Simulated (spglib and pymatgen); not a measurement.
```
TiPt3
1.0
    5.55110     0.00000     0.00000
   -2.77555     4.80739     0.00000
    0.00000     0.00000    15.85686
Ti Pt
7 21
Cartesian
  0.00000   0.00000  11.41377
  0.00000   0.00000   4.44309
  2.77555   1.60246  13.57823
  0.00000   3.20493   2.27863
  2.77555   1.60246   6.81845
  0.00000   3.20493   9.03841
  0.00000   0.00000   0.00000
  2.77555   3.20365   9.05427
  0.00000   1.60375   6.80259
  1.38889   0.80187   9.05427
  1.38666   4.00552   6.80259
  4.16221   0.80187   9.05427
 -1.38666   4.00552   6.80259
  0.00000   1.60279  13.58933
  2.77555   3.20461   2.26753
  1.38750   4.00600  13.58933
  1.38805   0.80139   2.26753
 -1.38750   4.00600  13.58933
  4.16305   0.80139   2.26753
  2.77555   0.00337  11.31070
  0.00000   4.80403   4.54616
  4.16041   2.40201  11.31070
 -1.38486   2.40538   4.54616
  1.39069   2.40201  11.31070
  1.38486   2.40538   4.54616
  2.77555   0.00000   0.00000
 -1.38778   2.40370   0.00000
  1.38778   2.40370   0.00000
```

Problem. What is the symmetry of this crystal? Give space group, standard cell and sites.

Solution. Trigonal, point group -3m, Pearson symbol hP28; the primitive cell holds 28 atoms. Sites, in one of the equivalent choices of origin:

Space group P-3m1 (No. 164); a = 5.5511 Å, b = 5.5511 Å, c = 15.8569 Å, α = 90.00°, β = 90.00°, γ = 120.00°

```json
[
 {"atom": "Ti", "site": "2c", "symmetry": "3m.", "x": "0.0000", "y": "0.0000", "z": "0.2802"},
 {"atom": "Ti", "site": "2d", "symmetry": "3m.", "x": "0.3333", "y": "0.6667", "z": "0.1437"},
 {"atom": "Ti", "site": "2d", "symmetry": "3m.", "x": "0.6667", "y": "0.3333", "z": "0.4300"},
 {"atom": "Ti", "site": "1a", "symmetry": "-3m.", "x": "0.0000", "y": "0.0000", "z": "0.0000"},
 {"atom": "Pt", "site": "6i", "symmetry": ".m.", "x": "0.1668", "y": "0.3336", "z": "0.4290"},
 {"atom": "Pt", "site": "6i", "symmetry": ".m.", "x": "0.3334", "y": "0.1667", "z": "0.1430"},
 {"atom": "Pt", "site": "6i", "symmetry": ".m.", "x": "0.0007", "y": "0.5004", "z": "0.2867"},
 {"atom": "Pt", "site": "3e", "symmetry": ".2/m.", "x": "0.0000", "y": "0.5000", "z": "0.0000"}
]
```

The structure is the DFT-relaxed one (GGA, GGA+U or r2SCAN) of Materials Project entry mp-569708. (spglib and pymatgen; tolerance 0.01 Å.)
